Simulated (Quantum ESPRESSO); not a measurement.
Output of a Quantum ESPRESSO run (abridged):

```
     Message from routine setup:
     using ibrav=0 with symmetry is DISCOURAGED, use correct ibrav instead
     G-vector sticks info
     --------------------
     sticks:   dense  smooth     PW     G-vecs:    dense   smooth      PW
     Sum         745     499    163                13323     7239    1363

     bravais-lattice index     =            0
     lattice parameter (alat)  =       7.7164  a.u.
     unit-cell volume          =     324.8862 (a.u.)^3
     number of atoms/cell      =            2
     number of atomic types    =            1
     number of electrons       =         8.00
     number of Kohn-Sham states=            8
     kinetic-energy cutoff     =      30.0000  Ry
     charge density cutoff     =     180.0000  Ry
     scf convergence threshold =      1.0E-10
     mixing beta               =       0.7000
     number of iterations used =            8  plain     mixing
     Exchange-correlation= PBE
                           (   1   4   3   4   0   0   0)

     crystal axes: (cart. coord. in units of alat)
               a(1) = (   0.000000   0.707107   0.707107 )
               a(2) = (   0.707107   0.000000   0.707107 )
               a(3) = (   0.707107   0.707107   0.000000 )

     reciprocal axes: (cart. coord. in units 2 pi/alat)
               b(1) = ( -0.707107  0.707107  0.707107 )
               b(2) = (  0.707107 -0.707107  0.707107 )
               b(3) = (  0.707107  0.707107 -0.707107 )

     ./Ge.pbe-n-rrkjus_psl.1.0.0.UPF
     Pseudo is Ultrasoft + core correction, Zval =  4.0
     Using radial grid of 1207 points,  4 beta functions with:
     Q(r) pseudized with 0 coefficients

     atomic species   valence    mass     pseudopotential
     Ge                4.00    72.63000     Ge( 1.00)

     48 Sym. Ops., with inversion, found (24 have fractional translation)

   Cartesian axes

     site n.     atom                  positions (alat units)
         1        Ge     tau(   1) = (   0.7071068   0.7071068   0.7071068  )
         2        Ge     tau(   2) = (   1.0606602   1.0606602   1.0606602  )

     number of k points=    84  Marzari-Vanderbilt smearing, width (Ry)=  0.0073
                       cart. coord. in units 2pi/alat
        k(    1) = (   0.0000000   0.0000000   0.0000000), wk =   0.0009103
        k(    2) = (   0.0543928   0.0543928  -0.0543928), wk =   0.0072827
        k(    3) = (   0.1087857   0.1087857  -0.1087857), wk =   0.0072827
   [... 81 lines left out ...]

     Dense  grid:    13323 G-vectors     FFT dimensions: (  36,  36,  36)

     Smooth grid:     7239 G-vectors     FFT dimensions: (  32,  32,  32)

     Initial potential from superposition of free atoms

     starting charge       7.9985, renormalised to       8.0000

     Self-consistent Calculation

     iteration #  1     ecut=    30.00 Ry     beta= 0.70
     Davidson diagonalization with overlap
     ethr =  1.00E-02,  avg # of iterations =  3.1

     Threshold (ethr) on eigenvalues was too large:
     Diagonalizing with lowered threshold

     Davidson diagonalization with overlap
     ethr =  3.56E-04,  avg # of iterations =  2.0

     total energy              =     -23.57129889 Ry
     estimated scf accuracy    <       0.02887227 Ry

     iteration #  2     ecut=    30.00 Ry     beta= 0.70
     Davidson diagonalization with overlap
     ethr =  3.61E-04,  avg # of iterations =  1.0

     total energy              =     -23.57189349 Ry
     estimated scf accuracy    <       0.00165785 Ry

     iteration #  3     ecut=    30.00 Ry     beta= 0.70
     Davidson diagonalization with overlap
     ethr =  2.07E-05,  avg # of iterations =  3.0

     total energy              =     -23.57193784 Ry
     estimated scf accuracy    <       0.00001273 Ry

     iteration #  4     ecut=    30.00 Ry     beta= 0.70
     Davidson diagonalization with overlap
     ethr =  1.59E-07,  avg # of iterations =  2.7

     total energy              =     -23.57194075 Ry
     estimated scf accuracy    <       0.00000011 Ry

     iteration #  5     ecut=    30.00 Ry     beta= 0.70
     Davidson diagonalization with overlap
     ethr =  1.41E-09,  avg # of iterations =  2.5

     total energy              =     -23.57194084 Ry
     estimated scf accuracy    <          1.7E-09 Ry

     iteration #  6     ecut=    30.00 Ry     beta= 0.70
     Davidson diagonalization with overlap
     ethr =  2.08E-11,  avg # of iterations =  2.7

     End of self-consistent calculation

          k = 0.0000 0.0000 0.0000 (   893 PWs)   bands (ev):

    -7.1124   4.7405   5.1750   5.1750   5.1750   7.7194   7.7194   7.7194

          k = 0.0544 0.0544-0.0544 (   917 PWs)   bands (ev):

    -7.0448   3.6103   5.0441   5.0441   5.8646   7.8988   7.8988   7.9998

   [... 82 blocks of this kind left out ...]

     the Fermi energy is     5.1447 ev

!    total energy              =     -23.57194084 Ry
     estimated scf accuracy    <          2.0E-11 Ry
     smearing contrib. (-TS)   =       0.00001278 Ry
     internal energy E=F+TS    =     -23.57195362 Ry

     The total energy is F=E-TS. E is the sum of the following terms:
     one-electron contribution =       4.20880017 Ry
     hartree contribution      =       1.21553631 Ry
     xc contribution           =     -13.20017563 Ry
     ewald contribution        =     -15.79611448 Ry

     convergence has been achieved in   6 iterations

     Forces acting on atoms (cartesian axes, Ry/au):

     atom    1 type  1   force =    -0.00000000   -0.00000000    0.00000000
     atom    2 type  1   force =     0.00000000    0.00000000   -0.00000000

     Total force =     0.000000     Total SCF correction =     0.000000

          total   stress  (Ry/bohr**3)                   (kbar)     P=       -2.08
  -0.00001417  -0.00000000   0.00000000           -2.08       -0.00        0.00
  -0.00000000  -0.00001417   0.00000000           -0.00       -2.08        0.00
   0.00000000   0.00000000  -0.00001417            0.00        0.00       -2.08

   JOB DONE.
```

Task: Reconstruct the input of this run.

Result: Other spellings and defaults could give the same log, and not every line can be read from it. The input that was run (DFT, PBE, plane waves, PSlibrary ultrasoft (PBE) pseudopotentials):

```fortran
&control
   calculation = 'scf'
   outdir = './tmp/'
   pseudo_dir = './'
   tprnfor = .true.
   tstress = .true.
/
&system
   ibrav = 0
   nat = 2
   ntyp = 1
   ecutwfc = 30
   ecutrho = 180
   occupations = 'smearing'
   smearing = 'marzari-vanderbilt'
   degauss = 0.0073499
/
&electrons
   conv_thr = 1.0d-10
/
ATOMIC_SPECIES
Ge    72.6300  Ge.pbe-n-rrkjus_psl.1.0.0.UPF
CELL_PARAMETERS angstrom
   0.0000000000     2.8873640000     2.8873640000
   2.8873640000     0.0000000000     2.8873640000
   2.8873640000     2.8873640000     0.0000000000
ATOMIC_POSITIONS crystal
Ge    0.5000000000    0.5000000000    0.5000000000
Ge    0.7500000000    0.7500000000    0.7500000000
K_POINTS automatic
13 13 13  0 0 0
```

The starting cell comes from a database of computed structures (which also holds hypothetical and non-ambient phases and stackings), without a prior relaxation at this level. Its lattice was rescaled by a random factor within 2.5 % of one.
